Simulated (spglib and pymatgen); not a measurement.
Space group P4/mmm (No. 123); a = 4.687 Å, b = 4.687 Å, c = 7.555 Å, α = 90.00°, β = 90.00°, γ = 90.00°

```tsv
atom	site	symmetry	x	y	z
Yb	1a	4/mmm	0.0000	0.0000	0.0000
In	1c	4/mmm	0.5000	0.5000	0.0000
In	4i	2mm.	0.0000	0.5000	0.3000
Rh	1b	4/mmm	0.0000	0.0000	0.5000
```

In a 2×2×2 supercell of the conventional cell, repeated periodically, the Rh atom at (0.0000, 0.0000, 0.5000) of the first cell is replaced by Sc; no atom relaxes.

Task: Give the symmetry of the changed crystal and its independent sites.

Result: Tetragonal, point group 4/mmm (order 16, from 16), Pearson symbol tP56. Sites in one of the equivalent settings:

Space group P4/mmm (No. 123); a = 9.374 Å, b = 9.374 Å, c = 15.110 Å, α = 90.00°, β = 90.00°, γ = 90.00°

| atom | site | symmetry | x | y | z |
|---|---|---|---|---|---|
| Yb | 2g | 4mm | 0.0000 | 0.0000 | 0.2500 |
| Yb | 4i | 2mm. | 0.0000 | 0.5000 | 0.2500 |
| Yb | 2h | 4mm | 0.5000 | 0.5000 | 0.2500 |
| In | 8r | ..m | 0.2500 | 0.2500 | 0.2500 |
| In | 8s | .m. | 0.0000 | 0.2500 | 0.1000 |
| In | 8s | .m. | 0.0000 | 0.2500 | 0.4000 |
| In | 8t | .m. | 0.2500 | 0.5000 | 0.1000 |
| In | 8t | .m. | 0.2500 | 0.5000 | 0.4000 |
| Sc | 1a | 4/mmm | 0.0000 | 0.0000 | 0.0000 |
| Rh | 1b | 4/mmm | 0.0000 | 0.0000 | 0.5000 |
| Rh | 2f | mmm. | 0.0000 | 0.5000 | 0.0000 |
| Rh | 2e | mmm. | 0.0000 | 0.5000 | 0.5000 |
| Rh | 1c | 4/mmm | 0.5000 | 0.5000 | 0.0000 |
| Rh | 1d | 4/mmm | 0.5000 | 0.5000 | 0.5000 |

Coordinates from mp-11100 of the Materials Project (computed, not measured). By spglib and pymatgen, symprec 0.01 Å.
